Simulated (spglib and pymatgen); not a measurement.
```cif
data_La8Sb4
_chemical_formula_sum 'La8 Sb4'
_space_group_name_H-M_alt 'I4/mmm'
_space_group_IT_number 139
_space_group_name_Hall '-I 4 2'
_cell_length_a 4.63604
_cell_length_b 4.63604
_cell_length_c 18.44163
_cell_angle_alpha 90.000
_cell_angle_beta 90.000
_cell_angle_gamma 90.000
loop_
_atom_site_label
_atom_site_type_symbol
_atom_site_symmetry_multiplicity
_atom_site_Wyckoff_symbol
_atom_site_fract_x
_atom_site_fract_y
_atom_site_fract_z
_atom_site_occupancy
La1 La 4 e 0.00000 0.00000 0.31965 1
La2 La 4 c 0.00000 0.50000 0.00000 1
Sb1 Sb 4 e 0.00000 0.00000 0.13680 1
```

Q: Describe the stacking of atomic layers parallel to (100) and the surface mesh of an ideal cut.

A: Surface mesh 4.636 Å × 18.442 Å, angle 90.0°, area 85.50 Å². The stacking repeats (up to a lateral shift) every 2.318 Å. Layers (atoms within 0.1 Å grouped), per mesh:

```json
[
 {"layer": "1", "height (Å)": "0.00", "atoms": "La4 Sb2", "gap to next (Å)": "2.32"}
]
```

The structure is the DFT-relaxed one (GGA, GGA+U or r2SCAN) of Materials Project entry mp-759. Worked out with spglib and pymatgen to 0.01 Å.
